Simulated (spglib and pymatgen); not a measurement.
Space group P6₃/mmc (No. 194); a = b = 3.9892 Å, c = 16.0566 Å, α = β = 90.00°, γ = 120.00°

```tsv
atom	site	symmetry	x	y	z
Cs	2c	-6m2	0.3333	0.6667	0.2500
Lu	2a	-3m.	0.0000	0.0000	0.0000
S	4f	3m.	0.6667	0.3333	0.0891
```

Problem. How many optical modes are there at Γ, of which symmetry, and which show in IR and Raman spectra?

Solution. Point group 6/mmm, 8 atoms in the primitive cell, 24 modes. Γ = A1g + 2B1g + E1g + 2E2g + 3A2u + 2B2u + 3E1u + 2E2u. Acoustic: A2u + E1u. IR active: 2A2u + 2E1u. Raman active: A1g + E1g + 2E2g. Silent: 2B1g + 2B2u + 2E2u. (Labels as in phonopy's character tables, standard setting.)

Coordinates from mp-1087532 of the Materials Project (computed, not measured). (spglib and pymatgen; tolerance 0.01 Å.)
